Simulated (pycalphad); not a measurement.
Computed with pycalphad from the COST 507 light-alloy database (1999), at 1 atm. The data set is of 1999 and partly superseded. Amounts are mole fractions of atoms.

Question: Give the equilibrium state of Al-0.64Zn-2.28Sn (at.%) at 575 K.

Answer: 
```
T = 575.00 K, P = 101325 Pa, N = 1 mol of atoms
G = -19332 J/mol, H = 7550 J/mol, S = 46.75 J/(mol K)  (SER reference)
chemical potentials (J/mol): Al -18870, Zn -38687, Sn -33550
phase             fraction      x(Al)      x(Zn)      x(Sn)
FCC_A1              0.9758     0.9937     0.0061   0.000143
LIQUID              0.0242     0.0448     0.0178     0.9374
```

Question: Give the equilibrium state of Al-0.64Zn-2.28Sn (at.%) at 475 K.

Answer: 
```
T = 475.00 K, P = 101325 Pa, N = 1 mol of atoms
G = -14921 J/mol, H = 4629 J/mol, S = 41.16 J/(mol K)  (SER reference)
chemical potentials (J/mol): Al -14582, Zn -28313, Sn -25581
phase             fraction      x(Al)      x(Zn)      x(Sn)
FCC_A1              0.9770     0.9935     0.0065      2e-05
BCT_A5              0.0230     0.0071   0.000932     0.9919
```

FCC_A1 is fcc; BCT_A5 is bct (Sn).
